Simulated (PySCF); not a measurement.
Gas-phase reaction: 2 trisilylamine + 2 NH2 ⇌ 2 SiH2(NH2)2 + i-Si4H10

Computed with PySCF and rigid-rotor harmonic-oscillator thermochemistry at 1 bar. † marks an energy on the PBE0/def2-TZVP geometry and frequencies; other levels use their own. MP2 and CCSD(T) freeze the core. 6-31G* has spherical d functions here. Open shells (unrestricted): NH2 (multiplicity 2); the rest are closed-shell singlets. B3LYP is the form with VWN-RPA correlation. SiH2(NH2)2: computed as isolated molecules; such fragments, hydroxides, amides, oligomers or adducts are transient or little studied in the gas. MP2 isn't extrapolated to the basis-set limit. CCSD(T) isn't extrapolated to the basis-set limit.

| level | ΔH°(298 K), kJ |
|---|---|
| B3LYP/6-31G* | (withheld) |
| CCSD(T)/def2-SVP† | -318 |
| HF/6-31G* | -153 |
| MP2/def2-TZVPP† | (withheld) |
| PBE/def2-SVP | -438 |
| PBE0/def2-SVP† | (withheld) |
| PBE0/def2-TZVP | -397 |

Task: Complete the blanks.

Result: 
- B3LYP/6-31G*, ΔH°(298 K), kJ: -351
- MP2/def2-TZVPP†, ΔH°(298 K), kJ: -370
- PBE0/def2-SVP†, ΔH°(298 K), kJ: -412
